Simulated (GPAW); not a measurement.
Worked example: self-consistent single point of KCl (I4mm, 2 atoms in the cell) in GPAW.

Method of the run: PBE, GPAW PAW datasets PBE (gpaw-data 1.0.1) (plane waves; GPAW).

```xyz
2
Lattice="0.0000 3.1356 3.1356 3.1356 0.0000 3.1356 3.1356 3.1356 0.0000" Properties=species:S:1:pos:R:3 pbc="T T T"
K      0.0000     0.0000     0.0500
Cl     3.1356     3.1356     3.1356
```

Reference input (self-consistent single point, DFT PBE, plane waves, GPAW PAW datasets PBE (gpaw-data 1.0.1)): mode = pw; ecut = 600 eV; xc = PBE; kpts = 3 3 3; mesh shift (steps) = 0 0 0; occupations.name = fermi-dirac; occupations.width = 0.02 eV; nbands = -8; convergence.bands = -6; symmetry.symmorphic = false; symmetry.tolerance = 0.0005; maxiter = 150. This run's input differs from it in these lines:

```diff
@@ -12,3 +12,3 @@
 
-calc = GPAW(mode={'name': 'pw', 'ecut': 600},
+calc = GPAW(mode={'name': 'pw', 'ecut': 1200},
             xc='PBE',
```

Output (repeated stretches shortened):

```
     iter     time        total  log10-change:
                         energy   eigst   dens
iter:   1 --:--:--    -7.149157   +1.62
iter:   2 --:--:--    -7.113462   +0.43  -1.30
iter:   3 --:--:--    -6.953442   -0.52  -1.33
iter:   4 --:--:--    -6.956291   -1.41  -1.57
iter:   5 --:--:--    -6.973024   -1.63  -1.57
iter:   6 --:--:--    -6.968422   -2.33  -2.18
iter:   7 --:--:--    -6.968488c  -3.08  -2.59
iter:   8 --:--:--    -6.968362c  -3.46  -2.93
iter:   9 --:--:--    -6.968360c  -3.83  -3.17
iter:  10 --:--:--    -6.968355c  -4.53  -3.26
iter:  11 --:--:--    -6.968356c  -5.11  -4.14c
iter:  12 --:--:--    -6.968355c  -5.73  -4.01c
iter:  13 --:--:--    -6.968355c  -6.21  -4.27c
iter:  14 --:--:--    -6.968356c  -6.51  -4.20c
iter:  15 --:--:--    -6.968356c  -6.96  -4.43c
iter:  16 --:--:--    -6.968356c  -7.33  -4.44c
iter:  17 --:--:--    -6.968356c  -7.92c -4.39c
Converged after 17 iterations.

Dipole moment: (0.000000, 0.000000, -1.198920) |e|*Ang

Energy contributions relative to reference atoms: (reference = -28937.202614)

Kinetic:         +4.175269
Potential:       -3.469905
External:        +0.000000
XC:              -7.101003
Entropy (-ST):   -0.000000
Local:           -0.572716
SIC:             +0.000000
--------------------------
Free energy:     -6.968356
Extrapolated:    -6.968356

Showing only first 2 kpts
 Kpt  Band  Eigenvalues  Occupancy
  0     6     -0.26774    2.00000
  0     7     -0.26764    2.00000
  0     8      4.95722    0.00000
  0     9      8.09466    0.00000

  1     6     -0.76823    2.00000
  1     7     -0.58750    2.00000
  1     8      7.41072    0.00000
  1     9      8.42975    0.00000

Fermi level: 1.68128

Gap: 5.225 eV
Transition (v -> c):
  (s=0, k=0, n=7, [0.00, 0.00, 0.00]) -> (s=0, k=0, n=8, [0.00, 0.00, 0.00])
No difference between direct/indirect transitions
Energy (eV): -6.968356

Forces in eV/Ang:
  0 K     0.00000    0.00000   -0.06973
  1 Cl    0.00000    0.00000    0.06987

Stress tensor:
    -0.006072     0.000000     0.000000
     0.000000    -0.006072     0.000000
     0.000000     0.000000    -0.006500
Stress (GPa, Voigt): [-0.9728 -0.9728 -1.0414  0.      0.      0.    ]
```

The run converged in 17 iterations. GPAW prints stress with tension positive. Against the reference run the free energy drops by 3.5 meV/atom, the pressure moves little (0.94 to 1.00 GPa), the largest force stays at 0.070 eV/Å and the gap on the mesh hardly changes (5.226 to 5.225 eV).

The starting cell has typed, rounded lattice constants, without a prior relaxation at this level. Its lattice was rescaled by up to half a per cent. One atom was moved a little off its site on purpose.
